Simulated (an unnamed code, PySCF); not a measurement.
C2H6O2Si2, SMILES C1=CO[SiH2][SiH2]O1. Atoms are numbered in the order given.

```xyz
12

C      0.6555    -0.1483     1.6891
C     -0.6555     0.1483     1.6891
O     -1.4697     0.3324     0.6074
Si    -1.1628    -0.1391    -0.9895
Si     1.1628     0.1391    -0.9895
O      1.4697    -0.3324     0.6074
H      1.1712    -0.2788     2.6435
H     -1.1712     0.2788     2.6435
H     -1.9905     0.7345    -1.8617
H     -1.5626    -1.5621    -1.2028
H      1.5626     1.5621    -1.2028
H      1.9905    -0.7345    -1.8617
```
Charge 0, spin multiplicity 1.

Geometry optimised at B3LYP-D3(BJ)/def2-SVP. This is a generated structure with no PubChem entry under its InChIKey; it may be hypothetical.

Two levels are set side by side: PBE-D3(BJ)/def2-SVP (unnamed code) and B3LYP-D3(BJ)/def2-SVP (unnamed code). Each level has its own optimised geometry; the coordinates shown are those of the second. Frequencies come from the Hessian of PySCF at each geometry. Differences are taken from unrounded values.

```
quantity                            B3LYP-D3(BJ)
----------------------------------  ------------
mean bond length (Å)                       1.496
bond C1–C2 (Å)                             1.344
bond C1–O6 (Å)                             1.366
bond C2–O3 (Å)                             1.366
bond O3–Si4 (Å)                            1.693
bond Si4–Si5 (Å)                           2.342
bond Si5–O6 (Å)                            1.693
bond C1–H7 (Å)                             1.093
bond C2–H8 (Å)                             1.093
bond Si4–H9 (Å)                            1.486
bond Si4–H10 (Å)                           1.493
bond Si5–H11 (Å)                           1.493
bond Si5–H12 (Å)                           1.486
highest harmonic wavenumber (cm⁻¹)          3210
mean harmonic wavenumber (cm⁻¹)             1123
zero-point energy (kcal/mol)               48.17
```

What does PBE-D3(BJ) give, and how far is it from B3LYP-D3(BJ)? (The exact figures need the calculation; the answer reports its results.)


```csv
quantity,PBE-D3(BJ),PBE-D3(BJ) minus B3LYP-D3(BJ)
mean bond length (Å),1.506,0.010
bond C1–C2 (Å),1.355,0.011
bond C1–O6 (Å),1.371,0.005
bond C2–O3 (Å),1.371,0.005
bond O3–Si4 (Å),1.709,0.016
bond Si4–Si5 (Å),2.343,0.001
bond Si5–O6 (Å),1.709,0.016
bond C1–H7 (Å),1.101,0.009
bond C2–H8 (Å),1.101,0.009
bond Si4–H9 (Å),1.499,0.013
bond Si4–H10 (Å),1.507,0.014
bond Si5–H11 (Å),1.507,0.014
bond Si5–H12 (Å),1.499,0.013
highest harmonic wavenumber (cm⁻¹),3136,-73
mean harmonic wavenumber (cm⁻¹),1087,-36
zero-point energy (kcal/mol),46.61,-1.56
```

Exact exchange shortens and stiffens bonds; PBE has none. Differences between two approximate levels are no errors against the true value.
